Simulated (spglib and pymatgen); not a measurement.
Space group Ibam (No. 72); a = 10.294 Å, b = 11.800 Å, c = 6.059 Å, α = 90.00°, β = 90.00°, γ = 90.00°

```json
[
 {"atom": "Tb", "site": "8j", "symmetry": "..m", "x": "0.2711", "y": "0.1326", "z": "0.0000"},
 {"atom": "Ge", "site": "4b", "symmetry": "222", "x": "0.0000", "y": "0.5000", "z": "0.2500"},
 {"atom": "Ge", "site": "8g", "symmetry": ".2.", "x": "0.0000", "y": "0.2256", "z": "0.2500"},
 {"atom": "Ge", "site": "8j", "symmetry": "..m", "x": "0.3397", "y": "0.3991", "z": "0.0000"},
 {"atom": "Ir", "site": "4a", "symmetry": "222", "x": "0.0000", "y": "0.0000", "z": "0.2500"},
 {"atom": "Ir", "site": "8j", "symmetry": "..m", "x": "0.1122", "y": "0.3589", "z": "0.0000"}
]
```

### Question
Describe the stacking of atomic layers parallel to (001) and the surface mesh of an ideal cut.

### Answer
Surface mesh 10.294 Å × 11.800 Å, angle 90.0°, area 121.47 Å². The stacking repeats (up to a lateral shift) every 3.029 Å. Layers (atoms within 0.1 Å grouped), per mesh:

```json
[
 {"layer": "1", "height (Å)": "0.00", "atoms": "Ge4 Ir4 Tb4", "gap to next (Å)": "1.51"},
 {"layer": "2", "height (Å)": "1.51", "atoms": "Ge6 Ir2", "gap to next (Å)": "1.51"}
]
```

Coordinates from mp-1188238 of the Materials Project (computed, not measured). (spglib and pymatgen; tolerance 0.01 Å.)
